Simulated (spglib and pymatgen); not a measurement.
Space group Fm-3m (No. 225); a = 12.196 Å, b = 12.196 Å, c = 12.196 Å, α = 90.00°, β = 90.00°, γ = 90.00°

```tsv
atom	site	symmetry	x	y	z
Rb	8c	-43m	0.2500	0.2500	0.2500
Li	4b	m-3m	0.5000	0.5000	0.5000
Ce	4a	m-3m	0.0000	0.0000	0.0000
I	24e	4m.m	0.0000	0.0000	0.2558
```

Task: How many optical modes are there at Γ, of which symmetry, and which show in IR and Raman spectra?

Result: Point group m-3m, 10 atoms in the primitive cell, 30 modes. Γ = A1g + Eg + T1g + 2T2g + 5T1u + T2u. Acoustic: T1u. IR active: 4T1u. Raman active: A1g + Eg + 2T2g. Silent: T1g + T2u. (Labels as in phonopy's character tables, standard setting.)

The structure is the DFT-relaxed one (GGA, GGA+U or r2SCAN) of Materials Project entry mp-1110750. Analysis: spglib and pymatgen, 0.01 Å.
